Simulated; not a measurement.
Relaxation path of C3Ti3 (start arrangement: linear chain, atoms in the order Ti-C-Ti-C-Ti-C). Method: PBE0-D3(BJ)/def2-TZVP, restricted as run.

```xyz
6

Ti     0.0000     0.0000    -6.0713
C      0.0000     0.0000    -3.6428
Ti     0.0000     0.0000    -1.2143
C      0.0000     0.0000     1.2143
Ti     0.0000     0.0000     3.6428
C      0.0000     0.0000     6.0713
```
Charge 0, spin multiplicity 1.

Energy above the end point at the optimiser's evaluations (trial steps that it rejected included):

```
evaluation | kcal/mol
        1 | ############################## 432.54
        4 | ###################### 321.60
        8 | ############# 189.89
       11 | ############ 172.57
       14 | ############ 170.60
       17 | ########### 159.04
       21 | ########## 140.36
       24 | ######## 117.91
       27 | ##### 67.28
       30 | ## 33.71
       34 |  0.04
       37 |  0.00
```

Distances along the way (Å):

| evaluation | Ti1–Ti3 | Ti1–C4 | Ti3–Ti5 | Ti3–C6 |
|---|---|---|---|---|
| 1 | 4.86 | 7.29 | 4.86 | 7.29 |
| 8 | 3.96 | 5.67 | 4.08 | 5.72 |
| 15 | 3.60 | 5.17 | 3.68 | 5.23 |
| 22 | 3.10 | 3.62 | 3.45 | 4.22 |
| 29 | 2.66 | 1.89 | 3.02 | 3.07 |
| 37 | 2.70 | 1.93 | 2.70 | 1.96 |

Outcome: the atoms rearrange to a network that is planar, 9 bonds (2 C with 2 neighbours, 1 C with 3 neighbours, 2 Ti with 3 neighbours, 1 Ti with 5 neighbours); first-order saddle, 136i cm⁻¹ (C2v). The run left the line of its start without a push: numerical noise or an electronic solution of lower symmetry bent it. The multiplicity was held at 1; other spin states were not compared, and one may lie lower. Following the imaginary mode down leads 7.93 kcal/mol lower, to a minimum (three-dimensional, 10 bonds (2 C with 2 neighbours, 1 C with 3 neighbours, 2 Ti with 4 neighbours, 1 Ti with 5 neighbours); Cs). Another start of this set ends 7.19 kcal/mol lower than that end (three-dimensional, 12 bonds (2 C with 3 neighbours, 1 C with 5 neighbours, 2 Ti with 4 neighbours, 1 Ti with 5 neighbours); Cs).
